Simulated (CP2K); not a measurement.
Input and output of a self-consistent single point for KTaO3 (Pm-3m, 5 atoms in the cell) (CP2K).

Level of theory: CP2K 2026.2 with LDA (Pade form), GPW, DZVP-MOLOPT-SR-GTH basis, GTH-PADE potentials (GTH_POTENTIALS).

```
KTaO3
1.0
    4.07677     0.00000     0.00000
    0.00000     4.07677     0.00000
    0.00000     0.00000     4.07677
K Ta O
1 1 3
Direct
  0.50000   0.50000   0.50000
  0.00000   0.00000   0.00000
  0.00000   0.50000   0.00000
  0.50000   0.00000   0.00000
  0.00000   0.00000   0.50000
```

Reference input (self-consistent single point, DFT PBE, GPW, DZVP-MOLOPT-SR-GTH basis, GTH-PBE potentials (GTH_POTENTIALS)): CUTOFF = 500 Ry; REL_CUTOFF = 60 Ry; KPOINTS/SCHEME = MACDONALD 6 6 6 0.08333333333 0.08333333333 0.08333333333; XC_FUNCTIONAL = PBE; K/BASIS_SET = DZVP-MOLOPT-SR-GTH-q9; K/POTENTIAL = GTH-PBE-q9; Ta/BASIS_SET = DZVP-MOLOPT-SR-GTH-q13; Ta/POTENTIAL = GTH-PBE-q13; O/BASIS_SET = DZVP-MOLOPT-SR-GTH-q6; O/POTENTIAL = GTH-PBE-q6; METHOD = GPW; EPS_DEFAULT = 1e-10. This run's input differs from it in these lines:

```diff
@@ -39,3 +39,3 @@
     &XC
-      &XC_FUNCTIONAL PBE
+      &XC_FUNCTIONAL PADE
       &END XC_FUNCTIONAL
@@ -72,3 +72,3 @@
       BASIS_SET DZVP-MOLOPT-SR-GTH-q9
-      POTENTIAL GTH-PBE-q9
+      POTENTIAL GTH-PADE-q9
     &END KIND
@@ -76,3 +76,3 @@
       BASIS_SET DZVP-MOLOPT-SR-GTH-q13
-      POTENTIAL GTH-PBE-q13
+      POTENTIAL GTH-PADE-q13
     &END KIND
@@ -80,3 +80,3 @@
       BASIS_SET DZVP-MOLOPT-SR-GTH-q6
-      POTENTIAL GTH-PBE-q6
+      POTENTIAL GTH-PADE-q6
     &END KIND
```

The program printed (abridged):

```
 SCF WAVEFUNCTION OPTIMIZATION

  Step     Update method      Time    Convergence         Total energy    Change
     1 NoMix/Diag. 0.40E+00      -     2.04947202      -135.1096507238 -1.35E+02
     2 Broy./Diag. 0.40E+00      -     0.28806718      -131.6982435136  3.41E+00
     3 Broy./Diag. 0.40E+00      -     0.03887082      -135.3824662767 -3.68E+00
     4 Broy./Diag. 0.40E+00      -     0.02654466      -135.1357103463  2.47E-01
     5 Broy./Diag. 0.40E+00      -     0.00710245      -134.8892897441  2.46E-01
     6 Broy./Diag. 0.40E+00      -     0.00407671      -134.9879453582 -9.87E-02
   [... 3 lines left out ...]
    10 Broy./Diag. 0.40E+00      -     0.00006254      -134.9705765394 -3.56E-04
    11 Broy./Diag. 0.40E+00      -     0.00000181      -134.9703000698  2.76E-04
    12 Broy./Diag. 0.40E+00      -     0.00000242      -134.9703076169 -7.55E-06
    13 Broy./Diag. 0.40E+00      -     0.00000023      -134.9703060120  1.60E-06
  *** SCF run converged in    13 steps ***

  Overlap energy of the core charge distribution:               0.00000002065708
  Self energy of the core charge distribution:               -266.84005923653012
  Core Hamiltonian energy:                                     67.46074774021280
  Hartree energy:                                              85.81194124795260
  Exchange-correlation energy:                                -21.40293578431277

  Total energy:                                              -134.97030601202042

                     Mulliken Population Analysis

 #  Atom  Element  Kind  Atomic population                           Net charge
       1     K        1          8.184735                              0.815265
       2     Ta       2         11.826822                              1.173178
   [... lines left out ...]

 STRESS| Analytical stress tensor [bar]
 STRESS|                        x                   y                   z
 STRESS|      x       -2.50308399110E+05   3.02086740407E-04   3.02089831737E-04
 STRESS|      y        3.02086740407E-04  -2.50308377902E+05   3.02084442609E-04
 STRESS|      z        3.02089831737E-04   3.02084442609E-04  -2.50307511064E+05
 STRESS| 1/3 Trace                                            -2.50308096025E+05
```

The run converged in 13 iterations. Against the reference run the pressure goes from -9.15 to -25.03 GPa and the gap on the mesh goes from 1.967 to 2.182 eV.

The starting cell comes from a database of computed structures (which also holds hypothetical and non-ambient phases and stackings), without a prior relaxation at this level. Its lattice was rescaled by a random factor within 2.5 % of one. Spin-orbit coupling is off. Values carry the incompleteness of an atom-centred basis. With a pressure of about -25 GPa the cell is away from its equilibrium volume at this level.

Cost on one core of a shared machine: roughly 70 s.
